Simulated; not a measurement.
Variants of one calculation on a (110) slab of SnC (parent structure as set up here; 16 atoms in the cell)

```
CELL_PARAMETERS angstrom
      5.06825     0.00000     0.00000
      0.00000     5.68819     0.00000
      0.00000     0.00000    21.95430
ATOMIC_POSITIONS crystal
  Sn 0.76320 0.87500 0.27330
  Sn 0.23680 0.37500 0.27330
  Sn 0.76320 0.37500 0.40284
  Sn 0.23680 0.87500 0.40284
  Sn 0.76320 0.87500 0.53239
  Sn 0.23680 0.37500 0.53239
  Sn 0.76320 0.37500 0.66193
  Sn 0.23680 0.87500 0.66193
  C  0.00000 0.62500 0.33807
  C  0.00000 0.12500 0.33807
  C  0.00000 0.12500 0.46761
  C  0.00000 0.62500 0.46761
  C  0.00000 0.62500 0.59716
  C  0.00000 0.12500 0.59716
  C  0.00000 0.12500 0.72671
  C  0.00000 0.62500 0.72671
```

Base run A: the program with PBE, self-consistent single point.

Its settings: basis.ecutwfc = 420 eV; kpoints.mp_grid.grid = 4 3 1; hamiltonian.xc = pbe; hamiltonian.pseudopotentials = {kind: paw} (the program's default PAW files); scf.occupations.method = fermi_dirac; scf.occupations.width = 0.136 eV.

The starting cell was generated: these elements placed on a structure prototype, without a prior relaxation; it need not be a known phase or ordering of this composition. The slab is cut from that crystal, and its faces are unrelaxed. Spin polarisation is off, though cut faces can carry moments; the slab shows no gap. In the base run, forces exceed 1 eV/Å. Without a gap this mesh is coarse (it stands for a supercell whose shortest in-plane vector is 17 Å).

ΔF is the free energy per atom less that of run A. A dash stands where there is no value to compare (another energy zero or no entropy term, no result, no spin, no clean gap, or a mesh too coarse for one). Total energies depend on the potentials, the functional and any Hubbard or dispersion term, so they are compared only between runs that share all of them.

Runs:
- B: scf.convergence.dr2_threshold: default (1e-07 eV) → 0.001 eV
- C: kpoints.mp_grid.grid: 4 3 1 → 2 2 1
- D: efield.axis: default → 3; efield.dipole_correction: default → true
- E: scf.occupations.width: 0.136 eV → 0.002 eV
- F: hamiltonian.dispersion: default → d3bj [PBE-D3BJ]
- G: scf.mixing.algorithm: default (the program chose MSR1) → anderson; scf.mixing.beta: default → 1
- H: scf.mixing.preconditioner: default (the program chose LDOS) → resta; scf.mixing.eps_inf: default → 3

```
run  ΔF (meV/atom)  largest force (eV/Å)  k-points
---  -------------  --------------------  --------
A             0.00                 1.412         6
B             0.00                 1.411         6
C            -54.6                 1.504         4
D             1.93                 1.421         6
E             29.0                 1.321         6
F                –                 1.400         6
G             0.00                 1.412         6
H             0.00                 1.412         6
```

Run E against A: The free energy rises by 29.0 meV/atom and the largest force goes from 1.412 to 1.321 eV/Å.

Run D against A: The free energy rises by 1.9 meV/atom and the largest force moves little (1.412 to 1.421 eV/Å).

Keys are those of the program.
